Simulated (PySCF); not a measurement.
Gas-phase reaction: Si3O3 + 3 OH + 3 SiH3 → 6 H2SiO

Computed with PySCF and rigid-rotor harmonic-oscillator thermochemistry at 1 bar. † marks an energy on the PBE0/def2-TZVP geometry and frequencies; other levels use their own. Open shells (unrestricted): OH (multiplicity 2), SiH3 (multiplicity 2); the rest are closed-shell singlets. Spin-orbit splitting is ignored; it lowers the true energy and changes the entropy of OH. Si3O3, H2SiO: computed as isolated molecules; such fragments, hydroxides, amides, oligomers or adducts are transient or little studied in the gas.

M06-2X/def2-TZVP† gives ΔH°(298 K) = -444 kJ.

**Question.** What do PBE/def2-SVP, PBE/def2-TZVP†, ωB97M-V/def2-TZVP† give?

**Answer.** PBE/def2-SVP: -526 kJ; PBE/def2-TZVP†: -582 kJ; ωB97M-V/def2-TZVP†: -499 kJ. For scale, ΔH°(298 K) is -444 kJ at this level, -499 kJ at ωB97M-V/def2-TZVP†, and runs from -2051 to 53 kJ over the 20 levels computed.
